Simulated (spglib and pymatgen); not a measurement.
Total pair distribution g(r) of the ideal crystal, all pairs weighted alike, broadened by a Gaussian of σ = 0.08 Å:

```
r (Å) | g(r)
      2.1 |  0.00
      2.2 |  0.03
      2.3 | ##### 0.77
      2.4 | ########################## 3.86
      2.5 | ############################## 4.49
      2.6 | ############ 1.75
      2.7 | ## 0.36
      2.8 |  0.03
      2.9 |  0.00
      3.0 |  0.00
      3.1 | # 0.14
      3.2 | ######## 1.20
      3.3 | ############## 2.10
      3.4 | ###### 0.82
      3.5 | ##### 0.69
      3.6 | ############# 1.94
      3.7 | ########## 1.48
      3.8 | ## 0.26
      3.9 | # 0.20
      4.0 | ########### 1.61
      4.1 | ######################### 3.75
      4.2 | ################### 2.82
      4.3 | ###### 0.92
      4.4 | # 0.14
      4.5 |  0.01
      4.6 |  0.00
      4.7 |  0.02
      4.8 | # 0.19
      4.9 | ### 0.47
      5.0 | ## 0.25
      5.1 | ## 0.23
      5.2 | ######## 1.22
      5.3 | ############# 1.99
      5.4 | ######## 1.26
      5.5 | ####### 0.99
      5.6 | ############## 2.02
      5.7 | ######### 1.38
      5.8 | ### 0.41
      5.9 | ###### 0.95
      6.0 | ######### 1.41
```

Which structure gives this pair distribution?
(A) Te3As2, C2/m (No. 12), a = 15.0033 Å, b = 4.0351 Å, c = 10.1547 Å, α = γ = 90.00°, β = 94.30°
(B) TaAs, I4₁md (No. 109), a = b = 3.4436 Å, c = 11.7359 Å, α = β = γ = 90.00°
(C) As3Ir, Im-3 (No. 204), a = b = c = 8.5186 Å, α = β = γ = 90.00°
(D) AlAs, F-43m (No. 216), a = b = c = 5.6758 Å, α = β = γ = 90.00°

C, As3Ir, Im-3 (No. 204), a = b = c = 8.5186 Å, α = β = γ = 90.00°

Other candidates: TaAs, DFT-relaxed, Materials Project mp-1936; AlAs, DFT-relaxed, Materials Project mp-2172; Te3As2, DFT-relaxed, Materials Project mp-484.

The structure is the DFT-relaxed one (GGA, GGA+U or r2SCAN) of Materials Project entry mp-540912. By spglib and pymatgen, symprec 0.01 Å.
